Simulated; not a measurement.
One composition, many first guesses: [Al(Me)2(OH2)]+. Multiplicity 1 throughout.

Start A:

```xyz
12

Al     0.1963    -0.1589     0.1422
C      1.8042     0.0439    -0.9713
H      2.4474    -0.8405    -0.9021
H      2.4203     0.8947    -0.6527
H      1.5687     0.1932    -2.0335
C     -0.9382    -0.7495     1.6382
H     -0.5560    -0.4006     2.6082
H     -1.0229    -1.8416     1.6989
H     -1.9557    -0.3536     1.5490
O     -1.0730     0.8595    -0.8384
H     -1.9037     0.5441    -1.2224
H     -0.9876     1.8092    -1.0164
```
Charge +1, spin multiplicity 1.

Calculation: B3LYP (VWN5)/def2-TZVP, restricted.

```tsv
	start	first stationary point	final structure	point group; torsions C2-Al1-C6-H7, C2-Al1-O10-H11 (°)	ΔE (kcal/mol)
A	torsions set: C2-Al1-C6-H7 = 60 deg, C2-Al1-O10-H11 = 120 deg	minimum	same bonds	C1; 109, 180	0.0
B	torsions set: C2-Al1-C6-H7 = 120 deg, C2-Al1-O10-H11 = -60 deg	minimum	same bonds	C2v; 120, 0	0.0
C	torsions set: C2-Al1-C6-H7 = 60 deg, C2-Al1-O10-H11 = 180 deg	minimum	same bonds	C2v; 118, 180	0.0
D	flat 2D drawing taken as the geometry	minimum	same bonds	C2v; 119, -180	0.0
E	reference geometry (rough xTB geometry)	minimum	same bonds	C2v; -120, 0	0.0
```

ΔE is the electronic energy of the final structure above the lowest one found. Bonds are judged by distance (1.2 times the sum of covalent radii, 1.32 for bridging hydrogen, 1.5 where pieces are held stiffly; atoms across a flat four-ring of two O, N, S or halogen bridges, and doubly bridged s-block atoms, are not joined). An optimiser finds the nearest stationary point, so a lower structure may exist.
D: The run left the plane of its flat start without a push: numerical noise or an electronic solution of lower symmetry broke it.
